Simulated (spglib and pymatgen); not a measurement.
Space group P6₃/m (No. 176); a = 6.3517 Å, b = 6.3517 Å, c = 3.6523 Å, α = 90.00°, β = 90.00°, γ = 120.00°

| atom | site | symmetry | x | y | z |
|---|---|---|---|---|---|
| Sm | 2c | -6.. | 0.3333 | 0.6667 | 0.2500 |
| H | 6h | m.. | 0.2754 | 0.1377 | 0.2500 |
| O | 6h | m.. | 0.3925 | 0.3096 | 0.2500 |

Problem. Generate every atomic position in the conventional cell.

Solution. 14 atoms, in fractional coordinates:

| atom | x | y | z |
|---|---|---|---|
| Sm | 0.3333 | 0.6667 | 0.2500 |
| Sm | 0.6667 | 0.3333 | 0.7500 |
| H | 0.1377 | 0.2754 | 0.7500 |
| H | 0.1377 | 0.8623 | 0.7500 |
| H | 0.2754 | 0.1377 | 0.2500 |
| H | 0.7246 | 0.8623 | 0.7500 |
| H | 0.8623 | 0.1377 | 0.2500 |
| H | 0.8623 | 0.7246 | 0.2500 |
| O | 0.0829 | 0.3925 | 0.7500 |
| O | 0.3096 | 0.9171 | 0.7500 |
| O | 0.3925 | 0.3096 | 0.2500 |
| O | 0.6075 | 0.6904 | 0.7500 |
| O | 0.6904 | 0.0829 | 0.2500 |
| O | 0.9171 | 0.6075 | 0.2500 |

The structure is the DFT-relaxed one (GGA, GGA+U or r2SCAN) of Materials Project entry mp-625402. Worked out with spglib and pymatgen to 0.01 Å.
